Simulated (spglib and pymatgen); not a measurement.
BaCa$_{2}$I$_{6}$ structure problem

```
CELL_PARAMETERS angstrom
      8.03784     0.00000     0.00000
     -4.01892     6.96097     0.00000
      0.00000     0.00000     7.64081
ATOMIC_POSITIONS crystal
  Ba 0.00000 0.00000 0.00000
  Ca 0.33333 0.66667 0.50000
  Ca 0.66667 0.33333 0.50000
  I  0.00000 0.64657 0.73255
  I  0.00000 0.35343 0.26745
  I  0.35343 0.35343 0.73255
  I  0.64657 0.64657 0.26745
  I  0.64657 0.00000 0.73255
  I  0.35343 0.00000 0.26745
```

Q: Give it as an XYZ file.

A: 
```xyz
9
Lattice="8.0378 0.0000 0.0000 -4.0189 6.9610 0.0000 0.0000 0.0000 7.6408" Properties=species:S:1:pos:R:3 pbc="T T T"
Ba     0.0000     0.0000     0.0000
Ca     0.0000     4.6406     3.8204
Ca     4.0189     2.3203     3.8204
I     -2.5985     4.5008     5.5973
I     -1.4204     2.4602     2.0435
I      1.4204     2.4602     5.5973
I      2.5985     4.5008     2.0435
I      5.1970     0.0000     5.5973
I      2.8408     0.0000     2.0435
```

The structure is the DFT-relaxed one (GGA, GGA+U or r2SCAN) of Materials Project entry mp-757074. (spglib and pymatgen; tolerance 0.01 Å.)
